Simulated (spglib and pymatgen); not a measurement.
Cs₂SnAs₂ in Ibam

Space group Ibam (No. 72); a = 7.8064 Å, b = 14.9008 Å, c = 6.9856 Å, α = β = γ = 90.00°

```json
[
 {"atom": "Cs", "site": "8j", "symmetry": "..m", "x": "0.3370", "y": "0.3531", "z": "0.0000"},
 {"atom": "Sn", "site": "4b", "symmetry": "222", "x": "0.0000", "y": "0.5000", "z": "0.2500"},
 {"atom": "As", "site": "8j", "symmetry": "..m", "x": "0.3256", "y": "0.0974", "z": "0.0000"}
]
```

The cell is strained by -3 % along [010]; perpendicular directions and fractional coordinates are kept.

**Question.** Give the symmetry of the changed crystal and its independent sites.

**Answer.** Orthorhombic, point group mmm (order 8, from 8), Pearson symbol oI20. Geometry alone; nothing is said of energy. Sites in one of the equivalent settings:

Space group Ibam (No. 72); a = 7.806 Å, b = 14.454 Å, c = 6.986 Å, α = 90.00°, β = 90.00°, γ = 90.00°

```json
[
 {"atom": "Cs", "site": "8j", "symmetry": "..m", "x": "0.3370", "y": "0.3531", "z": "0.0000"},
 {"atom": "Sn", "site": "4b", "symmetry": "222", "x": "0.0000", "y": "0.5000", "z": "0.2500"},
 {"atom": "As", "site": "8j", "symmetry": "..m", "x": "0.3256", "y": "0.0974", "z": "0.0000"}
]
```

Structure: Materials Project mp-8934, relaxed with DFT. By spglib and pymatgen, symprec 0.01 Å.
